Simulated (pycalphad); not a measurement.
An equivalent pycalphad script:

```python
from pycalphad import Database, equilibrium, calculate, variables as v
import numpy as np
db = Database('COST507.tdb')
comps = ['AL', 'TA', 'VA']
phases = ['AL3M_D022', 'AL3TA2_H', 'AL3TA2_L', 'BCC_A2', 'FCC_A1', 'LIQUID', 'SIGMA']
eq = equilibrium(db, comps, phases, {v.X('TA'): 0.162, v.T: np.arange(1850, 499, -50), v.P: 101325, v.N: 1}, output=['HM', 'SM'])
```

All values are pycalphad results on the COST 507 light-alloy database (1999) (1 atm), not direct measurements. These are 1990s assessments: newer ones move some temperatures and phases. Amounts are mole fractions of atoms. Diffusion is slow at the low end, where real alloys seldom reach equilibrium.

Results at three of the temperatures:

```
T = 1650.00 K, P = 101325 Pa, N = 1 mol of atoms
G = -109196 J/mol, H = 24726 J/mol, S = 81.16 J/(mol K)  (SER reference)
chemical potentials (J/mol): Al -96600, Ta -174350
phase             fraction      x(Al)      x(Ta)
AL3M_D022           0.5867     0.7500     0.2500
LIQUID              0.4133     0.9629     0.0371
```

```
T = 1450.00 K, P = 101325 Pa, N = 1 mol of atoms
G = -93456 J/mol, H = 17209 J/mol, S = 76.32 J/(mol K)  (SER reference)
chemical potentials (J/mol): Al -78746, Ta -169546
phase             fraction      x(Al)      x(Ta)
AL3M_D022           0.6328     0.7500     0.2500
LIQUID              0.3672     0.9897     0.0103
```

```
T = 1150.00 K, P = 101325 Pa, N = 1 mol of atoms
G = -71660 J/mol, H = 7442 J/mol, S = 68.78 J/(mol K)  (SER reference)
chemical potentials (J/mol): Al -54068, Ta -162659
phase             fraction      x(Al)      x(Ta)
AL3M_D022           0.6467     0.7500     0.2500
LIQUID              0.3533     0.9990   0.000954
```

Changes of the phase set, refined by bisection:

```tsv
T (K)	phases above	phases below
934.0	AL3M_D022 + LIQUID	AL3M_D022 + FCC_A1
```

Database names, with the compositions (at.%) that they take in these runs: AL3M_D022: Al 75 Ta 25. FCC_A1 is fcc.
